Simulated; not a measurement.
Input for the program: R-CCSD(T)/aug-cc-pV(D+d)Z on CH3Cl (SMILES CCl) with ghost functions, monomers drawn apart or pushed together. Files ending in .json are basis or fitting sets from the Basis Set Exchange.

Input for the program:
```yaml
crystal:
  periodic: [false, false, false]
  atoms:
    - {symbol: C, position_ang: [0.80128382, 0.23938586, 4.92954204]}
    - {symbol: Cl, position_ang: [-0.90890258, 0.68045491, 4.59930672]}
    - {symbol: H, position_ang: [1.27891794, 0.02524708, 3.97827157]}
    - {symbol: H, position_ang: [1.27878992, 1.08053058, 5.42281155]}
    - {symbol: H, position_ang: [0.80729226, -0.63567861, 5.57224865]}
basis:
  gaussian:
    orbitals: aug-cc-pV_D+d_Z.json
    ghost_atoms:
      - {symbol: P, position_ang: [0.06903309, 0.04431822, 0.63388333]}
      - {symbol: H, position_ang: [-0.59173559, 1.29651161, 0.60045117]}
      - {symbol: H, position_ang: [0.08817759, -0.09367106, -0.77873763]}
      - {symbol: H, position_ang: [-1.13012025, -0.69348159, 0.78703130]}
magnetization: {spin_polarized: false}
correlation: {method: ccsd_t, electrons: outside_noble_gas}
scf: {lower_state_search: off}
```

It printed:

```
WARN dft: RAYON_NUM_THREADS=1 ignored (pool sized by the plan → 1); use --threads N
Functional definition: HF
these checks for a lower state are left out or cut short: stability, starts, cluster_reference, orbital_swaps, neighbouring_geometries, increment
integrals: 0.31 GiB planned
1218 factors; integrals over basis functions are off by at most 1.2e-3 eV
mean field: 0.30 GiB planned
mean field evaluation 1: about -13581.1743 eV, gradient 1.5e1 eV
mean field evaluation 2: about -13581.1747 eV, gradient 1.5e1 eV
mean field evaluation 4: about -13581.8495 eV, gradient 1.7e0 eV
mean field evaluation 8: about -13581.8593 eV, gradient 3.7e-5 eV
mean field -13581.85931243 eV, -499.1241236169 hartree, gradient 1.3e-6 eV, S^2 0.000000; 0 other end points of the search recorded, 0 dependent functions left out
6 core orbitals not correlated
reference -13581.85931243 eV, -499.1241236169 hartree; 7, 7 occupied and 128, 128 virtual orbitals, 1218 factors
second order -8.34241501 eV of doubles, -0.00000000 eV of singles
coupled cluster: 0.85 GiB planned
cycle   1  -8.94202007 eV  change   -6.0e-1 eV  update   5.8e-2
cycle   2  -9.16426890 eV  change   -2.2e-1 eV  update   1.7e-2
cycle   3  -9.19365878 eV  change   -2.9e-2 eV  update   5.7e-3
cycle   4  -9.19361606 eV  change    4.3e-5 eV  update   1.4e-3
cycle   5  -9.19359287 eV  change    2.3e-5 eV  update   3.6e-4
cycle   6  -9.19363872 eV  change   -4.6e-5 eV  update   1.2e-4
cycle   7  -9.19366524 eV  change   -2.7e-5 eV  update   3.5e-5
cycle   8  -9.19367616 eV  change   -1.1e-5 eV  update   1.1e-5
perturbative correction -0.27297245 eV, -0.0100315523 hartree
Total energy: -13591.32596104 eV, -499.4720165365 hartree
Checks for a lower state left out: stability, starts, cluster_reference, orbital_swaps, neighbouring_geometries, increment
```

Self-consistency was reached.

Cost: around 13 core-seconds (rough).
